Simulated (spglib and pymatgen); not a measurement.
## Cs in Pm-3n

Space group Pm-3n (No. 223); a = 9.965 Å, b = 9.965 Å, c = 9.965 Å, α = 90.00°, β = 90.00°, γ = 90.00°

```tsv
atom	site	symmetry	x	y	z
Cs	6d	-4m.2	0.0000	0.2500	0.5000
Cs	2a	m-3.	0.0000	0.0000	0.0000
```

Task: List all atoms of the conventional cell.

Result: 8 atoms, in fractional coordinates:

```json
[
 {"atom": "Cs", "x": "0.0000", "y": "0.2500", "z": "0.5000"},
 {"atom": "Cs", "x": "0.0000", "y": "0.7500", "z": "0.5000"},
 {"atom": "Cs", "x": "0.2500", "y": "0.5000", "z": "0.0000"},
 {"atom": "Cs", "x": "0.5000", "y": "0.0000", "z": "0.2500"},
 {"atom": "Cs", "x": "0.5000", "y": "0.0000", "z": "0.7500"},
 {"atom": "Cs", "x": "0.7500", "y": "0.5000", "z": "0.0000"},
 {"atom": "Cs", "x": "0.0000", "y": "0.0000", "z": "0.0000"},
 {"atom": "Cs", "x": "0.5000", "y": "0.5000", "z": "0.5000"}
]
```

The structure is the DFT-relaxed one (GGA, GGA+U or r2SCAN) of Materials Project entry mp-949029. (spglib and pymatgen; tolerance 0.01 Å.)
